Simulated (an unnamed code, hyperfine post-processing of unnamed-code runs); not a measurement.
# A contact shift by hand: 7Li in LiCrP2HO7

A spin-polarised calculation (DFT, PBEsol+U, plane-wave PAW, default files (PAW set soft_2), collinear spin, scalar-relativistic; the unnamed code) with all Cr moments parallel (S = 2 each) puts a spin density ρ↑ − ρ↓ of 0.001995 e/Å³, counted along the moments, at one Li nucleus (2 Cr through links of 80° (1), 99° (1) and 114° (1)). Take g = 2, spin-only moments and Θ = 0 K (a pure Curie law); γ/2π of 7Li is 16.5483 MHz/T.

**Task.** Find the contact field, the hyperfine constant and the contact shift at 298 K and 360 K, supposing that the crystal is a paramagnet with these local moments at both.

1. A spin density ρ_s carries a moment density μB ρ_s, and the contact field is B_c = (2μ₀/3) μB ρ_s. For 1 e/Å³ that is 7.769 T, so B_c = 0.0155 T.

2. With H = A S·I summed over the ions, A = γB_c/(2πS) = 16.5483 × 0.0155 / 2 = 0.128 MHz.

3. In a field B0 the paramagnet reaches only a fraction of saturation, M/M_sat = g μB (S + 1) B0 / [3 k_B (T − Θ)]. At 298 K this is 4.5081e-03 per tesla, or 2.12 % at 4.7 T.

4. The shift is that fraction of B_c over B0, so B0 drops out: δ = 0.0155 × 4.5081e-03 × 10⁶ = 70 ppm at 298 K.

5. At 360 K it scales by (298 − Θ)/(360 − Θ) = 0.828, to 58 ppm.

6. The sign says that the spin at the nucleus is parallel to the Cr moments, as where half-filled orbitals delocalise onto the site. Over this level and the 2 others of the session's ladder with the same moment and an open gap (any hybrids aside), the field runs from 0.00241 to 0.0155 T. Orbital and pseudocontact parts are not included.

Measured cost of this study's runs, whether or not they are used above (unnamed code, LiCrP2HO7, 24 atoms), all on 4 threads of Arm Neoverse V1, shared host:

| run | level | k-mesh | cutoff | runs | wall time |
| --- | --- | --- | --- | --- | --- |
| relaxation of atoms and fields at the nuclei | PBEsol+U, spin-polarised | 4×3×3 | 420 eV | 1 | 2.1 min |
| SCF and fields at the nuclei | PBEsol+U, spin-polarised | 4×4×4 | 420 eV | 2 | 68 to 78 s each |
| SCF and fields at the nuclei | LDA+U, spin-polarised | 4×4×4 | 420 eV | 1 | 60 s |
| SCF and fields at the nuclei | r2SCAN+U, spin-polarised | 4×4×4 | 500 eV | 1 | 1.9 min |
| SCF and fields at the nuclei (altered settings) | PBEsol+U, spin-polarised | 4×4×4 | 420 eV | 1 | 61 s |

[Hosts, paths, dates, database ids (printed as entryN), source tags and the programs' standing remarks are cut or masked in the printed files.]
